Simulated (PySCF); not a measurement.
Gas-phase reaction: 2 H₃SiPH₂ → 2 PH₂ + Si₂H₆

Energies from PySCF, thermal terms from the rigid-rotor harmonic-oscillator model, ideal gas at 1 bar. † marks an energy on the PBE0/def2-TZVP geometry and frequencies. CCSD(T) freezes the core. Open shells (unrestricted): PH₂ (multiplicity 2); the rest are closed-shell singlets. B3LYP is the form with VWN-RPA correlation. PH₂: computed as isolated molecules; such fragments, hydroxides, amides, oligomers or adducts are transient or little studied in the gas. CCSD(T) isn't extrapolated to the basis-set limit.

| level | ΔH°(298 K), kJ |
|---|---|
| B3LYP/def2-TZVP† | 250 |
| CCSD(T)/def2-SVP† | … |
| CCSD(T)/def2-TZVPP† | … |
| PBE0/def2-SVP† | 263 |
| LDA/def2-TZVP† | 333 |

### Question
Fill in the missing entries.

### Answer

- CCSD(T)/def2-SVP†, ΔH°(298 K), kJ: 236
- CCSD(T)/def2-TZVPP†, ΔH°(298 K), kJ: 262
